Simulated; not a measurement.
Gas-phase reaction in SMILES: [CH2]C(C)(C)CC=C → C[C@@H]1[CH][C@H](C)CC1
Structures are relaxed separately at B3LYP-D3(BJ)/def2-TZVP, one conformer each, not searched for the lowest. Frequencies are from the program.

Quantity: isomerisation energy (0 K, with B3LYP-D3(BJ) harmonic zero-point energies), in eV. Correlated levels leave the core frozen unless marked. Open shells are spin-unrestricted. No spin-orbit coupling. Non-relativistic. Basis-set limits of correlation are two-point, X^-3; Hartree-Fock from the larger set. [CCSD(T)-MP2]/basis is that difference in the basis named.

RI-MP2/CBS(cc-pVTZ,cc-pVQZ)+[CCSD(T)-MP2]/cc-pVTZ gives -0.73 eV.

Another calculation gave -0.76 eV. Which level was it?
A. r2SCAN0/def2-TZVPD
B. BLYP/def2-TZVPD
C. LC-wPBE/def2-TZVPD
D. BHLYP/def2-TZVPD

D, BHLYP/def2-TZVPD. The others give -1.04 (LC-wPBE), -0.89 (r2SCAN0), -0.58 (BLYP) eV.
